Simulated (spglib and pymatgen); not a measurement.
Space group P2₁/c (No. 14); a = 3.652 Å, b = 5.607 Å, c = 15.002 Å, α = 90.00°, β = 103.74°, γ = 90.00°

| atom | site | symmetry | x | y | z |
|---|---|---|---|---|---|
| K | 4e | 1 | 0.2925 | 0.0253 | 0.1659 |
| H | 4e | 1 | 0.4555 | 0.1914 | 0.4855 |
| C | 4e | 1 | 0.1473 | 0.0157 | 0.3809 |
| O | 4e | 1 | 0.0961 | 0.5325 | 0.1936 |
| O | 4e | 1 | 0.7202 | 0.3209 | 0.0810 |
| O | 4e | 1 | 0.2766 | 0.2231 | 0.4231 |

Question: How many optical modes are there at Γ, of which symmetry, and which show in IR and Raman spectra?

Answer: Point group 2/m, 24 atoms in the primitive cell, 72 modes. Γ = 18Ag + 18Bg + 18Au + 18Bu. Acoustic: Au + 2Bu. IR active: 17Au + 16Bu. Raman active: 18Ag + 18Bg. Silent: none. (Labels as in phonopy's character tables, standard setting.)

Coordinates from mp-634431 of the Materials Project (computed, not measured). By spglib and pymatgen, symprec 0.01 Å.
